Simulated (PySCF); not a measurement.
Gas-phase reaction: Si(CH₃)₄ + 2 C₂H₅ ⇌ (CH₃)₂SiH₂ + 2 C₃H₇ (n-propyl)

Energies from PySCF, thermal terms from the rigid-rotor harmonic-oscillator model, ideal gas at 1 bar. S°(298 K) at PBE0/def2-TZVP differs from the NASA 1993 table for C₂H₅ (+9 J/mol/K); whether the harmonic model or the table's entry is off was not settled. † marks an energy on the PBE0/def2-TZVP geometry and frequencies. MP2 and CCSD(T) freeze the core. Open shells (unrestricted): C₂H₅ (multiplicity 2), C₃H₇ (n-propyl) (multiplicity 2); the rest are closed-shell singlets. No R ln 2 is added for the mirror-image form of C₃H₇ (n-propyl). MP2 isn't extrapolated to the basis-set limit; its ΔH°(298 K) is 68.7 kJ in def2-SVP and 89.3 kJ in def2-TZVPP. CCSD(T) isn't extrapolated to the basis-set limit. The harmonic model lacks anharmonicity and excited electronic states, which grow with temperature; levels with a mode under 35 cm⁻¹ are left out. Internal rotation in Si(CH₃)₄, C₂H₅, (CH₃)₂SiH₂, C₃H₇ (n-propyl) is treated as a harmonic vibration of one conformer, which makes the entropy rough.

ΔH° and ΔS° at 298 K: BLYP/def2-TZVP† 79 kJ, 4 J/K; CCSD(T)/def2-SVP† 61 kJ, 4 J/K; MP2/def2-SVP† 69 kJ, 4 J/K; MP2/def2-TZVPP† 89 kJ, 4 J/K; PBE/def2-TZVP† 82 kJ, 4 J/K; r2SCAN/def2-TZVP† 90 kJ, 4 J/K.

Problem. With the heat capacities included, give log10 K (1 bar) at 600, 1000, 1400, 1800, 2500 K from BLYP/def2-TZVP†, CCSD(T)/def2-SVP†, MP2/def2-SVP†, MP2/def2-TZVPP†, PBE/def2-TZVP†, r2SCAN/def2-TZVP†.

Solution. 
| T (K) | BLYP/def2-TZVP† | CCSD(T)/def2-SVP† | MP2/def2-SVP† | MP2/def2-TZVPP† | PBE/def2-TZVP† | r2SCAN/def2-TZVP† |
|---|---|---|---|---|---|---|
| 600 | -6.8 | -5.3 | -5.9 | -7.7 | -7.1 | -7.8 |
| 1000 | -4.2 | -3.2 | -3.6 | -4.7 | -4.3 | -4.8 |
| 1400 | -3.0 | -2.4 | -2.7 | -3.4 | -3.2 | -3.5 |
| 1800 | -2.4 | -1.9 | -2.1 | -2.7 | -2.5 | -2.7 |
| 2500 | -1.8 | -1.4 | -1.6 | -2.0 | -1.9 | -2.0 |
